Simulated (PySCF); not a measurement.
Gas-phase reaction: ZnBr₂ + 2 F₂ ⇌ ZnF₂ + 2 BrF

Computed with PySCF and rigid-rotor harmonic-oscillator thermochemistry at 1 bar. † marks an energy on the PBE0/def2-TZVP geometry and frequencies; other levels use their own. MP2 and CCSD(T) freeze the core. 6-31G* has spherical d functions here. All species are closed-shell singlets. B3LYP is the form with VWN-RPA correlation. Br, Zn: all electrons, no relativistic terms. MP2 isn't extrapolated to the basis-set limit; its ΔH°(298 K) is -376.2 kJ in def2-SVP and -450.0 kJ in def2-TZVPP. CCSD(T) isn't extrapolated to the basis-set limit; its ΔH°(298 K) is -351.4 kJ in def2-SVP and -417.9 kJ in def2-TZVPP. The harmonic model lacks anharmonicity and excited electronic states, which grow with temperature; levels with a mode under 35 cm⁻¹ are left out. Soft modes under 120 cm⁻¹ make the harmonic entropy rough for ZnBr₂.

```json
[
 {"level": "B3LYP/6-31G*", "ΔE electronic, kJ": "-408", "ΔH°(298 K), kJ": "-408", "ΔS°(298 K), J/K": "4", "ΔG°(1000 K), kJ": "-411"},
 {"level": "B3LYP/def2-TZVP†", "ΔE electronic, kJ": "-436", "ΔH°(298 K), kJ": "-437", "ΔS°(298 K), J/K": "6", "ΔG°(1000 K), kJ": "-443"},
 {"level": "CCSD(T)/def2-SVP†", "ΔE electronic, kJ": "-350", "ΔH°(298 K), kJ": "-351", "ΔS°(298 K), J/K": "6", "ΔG°(1000 K), kJ": "-358"},
 {"level": "HF/6-31G*", "ΔE electronic, kJ": "-420", "ΔH°(298 K), kJ": "-422", "ΔS°(298 K), J/K": "5", "ΔG°(1000 K), kJ": "-427"},
 {"level": "M06-2X/def2-TZVP†", "ΔE electronic, kJ": "-424", "ΔH°(298 K), kJ": "-425", "ΔS°(298 K), J/K": "6", "ΔG°(1000 K), kJ": "-432"},
 {"level": "MP2/def2-TZVPP†", "ΔE electronic, kJ": "-449", "ΔH°(298 K), kJ": "-450", "ΔS°(298 K), J/K": "6", "ΔG°(1000 K), kJ": "-456"},
 {"level": "PBE/def2-SVP", "ΔE electronic, kJ": "-352", "ΔH°(298 K), kJ": "-352", "ΔS°(298 K), J/K": "7", "ΔG°(1000 K), kJ": "-359"},
 {"level": "PBE0/def2-QZVP†", "ΔE electronic, kJ": "-432", "ΔH°(298 K), kJ": "-434", "ΔS°(298 K), J/K": "6", "ΔG°(1000 K), kJ": "-440"},
 {"level": "PBE0/def2-SVP†", "ΔE electronic, kJ": "-355", "ΔH°(298 K), kJ": "-357", "ΔS°(298 K), J/K": "6", "ΔG°(1000 K), kJ": "-363"},
 {"level": "PBE0/def2-TZVP", "ΔE electronic, kJ": "-409", "ΔH°(298 K), kJ": "-410", "ΔS°(298 K), J/K": "6", "ΔG°(1000 K), kJ": "-416"},
 {"level": "ωB97X-V/def2-TZVP†", "ΔE electronic, kJ": "-424", "ΔH°(298 K), kJ": "-426", "ΔS°(298 K), J/K": "6", "ΔG°(1000 K), kJ": "-432"}
]
```
ΔH° is lowest at MP2/def2-TZVPP† and highest at CCSD(T)/def2-SVP†. No reference value is set beside these.
